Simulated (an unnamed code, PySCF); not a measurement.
Energy difference 2 R1 → P1 + P2, each structure at its B3LYP-D3(BJ)/def2-TZVP stationary point, reached from a drawn start (curvature not checked).
P1, F5ORe (SMILES [O]=[Re]([F])([F])([F])([F])[F]) (charge 0, multiplicity 1, Z-matrix in Å and degrees):
```
Re
O 1 1.6850
F 1 1.8410 2 94.39
F 1 1.8410 2 94.39 3 -90.00
F 1 1.8410 2 94.39 4 180.00
F 1 1.8410 2 94.39 4 -90.00
F 1 1.8902 3 85.61 2 180.00
```
R1, F4ORe (SMILES [O]=[Re]([F])([F])([F])[F]) (charge 0, multiplicity 2, Z-matrix in Å and degrees):
```
Re
O 1 1.6583
F 1 1.8637 2 107.89
F 1 1.8637 2 107.89 3 179.98
F 1 1.8639 2 107.89 4 -89.96
F 1 1.8639 2 107.90 4 90.03
```
P2, F3ORe (SMILES [O]=[Re]([F])([F])[F]) (charge 0, multiplicity 3):
```tsv
atom	x (Å)	y (Å)	z (Å)
Re	-0.0592	0.1431	0.1410
O	0.8652	1.1215	1.1380
F	0.5810	-1.1191	-1.0998
F	-0.6632	1.1489	-1.3167
F	-0.7238	-1.2945	1.1375
```

P less R. No zero-point or thermal terms; singlets are restricted closed shells; open shells are unrestricted; no spin–orbit coupling. The spin states of the d-block species are the ones drawn and need not be the lowest.

Run with the unnamed code; PySCF for the D3/D4 terms. Each number belongs to the level named beside it. Elements past Kr take the def2 small-core potentials, without spin–orbit coupling.

One of these levels gives 2.282 eV for the reaction energy. Which?
A. SVWN5/def2-TZVPP
B. PBE0/def2-TZVPP
C. BHLYP-D3(BJ)/def2-TZVPP

C, BHLYP-D3(BJ)/def2-TZVPP. The others give 1.532 (SVWN5/def2-TZVPP), 1.925 (PBE0/def2-TZVPP)
